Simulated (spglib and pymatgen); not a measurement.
Data:

```cif
data_AlGaV6
_chemical_formula_sum 'Al1 V6 Ga1'
_space_group_name_H-M_alt 'P 1'
_space_group_IT_number 1
_cell_length_a 4.77519
_cell_length_b 4.77519
_cell_length_c 4.77519
_cell_angle_alpha 90.000
_cell_angle_beta 90.000
_cell_angle_gamma 90.000
loop_
_space_group_symop_operation_xyz
  'x, y, z'
loop_
_atom_site_label
_atom_site_type_symbol
_atom_site_fract_x
_atom_site_fract_y
_atom_site_fract_z
_atom_site_occupancy
Al1 Al 0.50000 0.50000 0.50000 1
V1 V 0.00000 0.50000 0.74776 1
V2 V 0.00000 0.50000 0.25224 1
V3 V 0.74776 0.00000 0.50000 1
V4 V 0.25224 0.00000 0.50000 1
V5 V 0.50000 0.74776 0.00000 1
V6 V 0.50000 0.25224 0.00000 1
Ga1 Ga 0.00000 0.00000 0.00000 1
```

Task: Find the space group, the conventional cell and the occupied Wyckoff positions.

Result: Cubic, point group m-3, Pearson symbol cP8; the primitive cell holds 8 atoms. Sites, in one of the equivalent choices of origin:

Space group Pm-3 (No. 200); a = 4.775 Å, b = 4.775 Å, c = 4.775 Å, α = 90.00°, β = 90.00°, γ = 90.00°

```csv
atom,site,symmetry,x,y,z
Al,1b,m-3.,0.5000,0.5000,0.5000
V,6f,mm2..,0.0000,0.5000,0.2522
Ga,1a,m-3.,0.0000,0.0000,0.0000
```

Coordinates from mp-1228807 of the Materials Project (computed, not measured). By spglib and pymatgen, symprec 0.01 Å.
